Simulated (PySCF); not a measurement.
Gas-phase reaction: 3 O → O₃

Computed with PySCF (xtb for GFN2) and rigid-rotor harmonic-oscillator thermochemistry at 1 bar. The comparison is the NASA 1993 polynomial table, which mixes measured and estimated data. After a fit of one offset per element over all species, the range-separated, M06-2X, PBE0/def2-QZVP and CCSD(T)/def2-TZVPP enthalpies, where run, lie to one side of the table for O₃ (+19 kJ/mol): a fault of the table's entry, another state or a shared error of the levels is possible; this was not checked at source. † marks an energy on the PBE0/def2-TZVP geometry and frequencies; other levels use their own. CCSD(T) freezes the core. 6-31G* has spherical d functions here. Open shells (unrestricted): O (multiplicity 3, electronic degeneracy 9); the rest are closed-shell singlets. GFN2 has no spin-polarisation term. Spin-orbit splitting is ignored; it lowers the true energy and changes the entropy of O. B3LYP is the form with VWN-RPA correlation. CCSD(T) isn't extrapolated to the basis-set limit; its ΔH°(298 K) is -477.1 kJ in def2-SVP and -537.1 kJ in def2-TZVPP. The harmonic model lacks anharmonicity and excited electronic states, which grow with temperature; levels with a mode under 35 cm⁻¹ are left out. Strong static correlation: O₃. Warning, large T1 diagnostic: O₃ (CCSD(T)/def2-SVP†).

ΔH° and ΔS° at 298 K: table -606 kJ, -244 J/K; B3LYP/6-31G* -574 kJ, -247 J/K; CCSD(T)/def2-SVP† -477 kJ, -248 J/K; GFN2-xTB -1630 kJ, -248 J/K.

With the heat capacities included, give log10 K at 600, 800, 1000, 1800, 2500 K for each.


```csv
T (K),table,B3LYP/6-31G*,CCSD(T)/def2-SVP†,GFN2-xTB
600,39.8,36.9,28.4,128.7
800,26.4,24.2,17.8,93.1
1000,18.4,16.6,11.5,71.7
1800,4.1,3.0,0.1,33.6
2500,-0.9,-1.8,-3.9,20.2
```
Ten kJ in ΔG° is worth 0.87 decades in K at 600 K and 0.21 at 2500 K. Holding ΔH° and ΔS° at their 298 K values would give -0.1 (table), -0.9 (B3LYP/6-31G*), -3.0 (CCSD(T)/def2-SVP†) at 2500 K.
